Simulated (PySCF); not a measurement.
Gas-phase reaction: 2 C₂H₆ + CH₃C(CH₃)₂CH₃ ⇌ 3 C₃H₈

Energies from PySCF (xtb for GFN2), thermal terms from the rigid-rotor harmonic-oscillator model, ideal gas at 1 bar. The comparison is the NASA 1993 polynomial table, which mixes measured and estimated data. † marks an energy on the PBE0/def2-TZVP geometry and frequencies; other levels use their own. MP2 freezes the core. 6-31G* has spherical d functions here. All species are closed-shell singlets. B3LYP is the form with VWN-RPA correlation. MP2 isn't extrapolated to the basis-set limit. The table's entry may be an old estimate for CH₃C(CH₃)₂CH₃ (not checked at source).

| level | ΔH°(298 K), kJ |
|---|---|
| table | 20.7 |
| B3LYP/6-31G* | ? |
| B3LYP/def2-TZVP† | 5.5 |
| GFN2-xTB | 17.8 |
| MP2/def2-TZVPP† | ? |
| PBE0/def2-TZVP | 9.4 |
| LDA/def2-TZVP† | ? |

Q: Some entries are withheld; supply them.

A: 
- B3LYP/6-31G*, ΔH°(298 K), kJ: 6.2
- MP2/def2-TZVPP†, ΔH°(298 K), kJ: 25.3
- LDA/def2-TZVP†, ΔH°(298 K), kJ: 19.9
